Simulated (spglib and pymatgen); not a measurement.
## TbCu4Ag: a form to analyse

```
CELL_PARAMETERS angstrom
      0.00000     3.54077     3.54077
      3.54077     0.00000     3.54077
      3.54077     3.54077     0.00000
ATOMIC_POSITIONS crystal
  Tb 0.00000 0.00000 0.00000
  Cu 0.62384 0.12848 0.62384
  Cu 0.62384 0.62384 0.12848
  Cu 0.62384 0.62384 0.62384
  Cu 0.12848 0.62384 0.62384
  Ag 0.25000 0.25000 0.25000
```

Task: Give the reciprocal lattice vectors (with 2π) and the volume of the Brillouin zone.

Result: rows in 1/Å:
```
-0.8873   0.8873   0.8873
 0.8873  -0.8873   0.8873
 0.8873   0.8873  -0.8873
```

Zone volume 2.794 Å⁻³.

Task: How many irreducible k-points remain of a Γ-centred 8×8×8 mesh, with time reversal?

Result: 29 of 512.

Task: Give a standard band path and its points in this reciprocal basis.

Result: This is not unique; one that fits is the path of Hinuma et al. (seekpath, lattice type cF2): Γ–X, X–U, K–Γ, Γ–L, L–W, W–X.

```json
[
 {"point": "Γ", "k1": "0.0000", "k2": "0.0000", "k3": "0.0000"},
 {"point": "X", "k1": "0.5000", "k2": "0.0000", "k3": "0.5000"},
 {"point": "U", "k1": "0.6250", "k2": "0.2500", "k3": "0.6250"},
 {"point": "K", "k1": "0.3750", "k2": "0.3750", "k3": "0.7500"},
 {"point": "L", "k1": "0.5000", "k2": "0.5000", "k3": "0.5000"},
 {"point": "W", "k1": "0.5000", "k2": "0.2500", "k3": "0.7500"}
]
```

Coordinates from mp-1072264 of the Materials Project (computed, not measured). (spglib and pymatgen; tolerance 0.01 Å.)
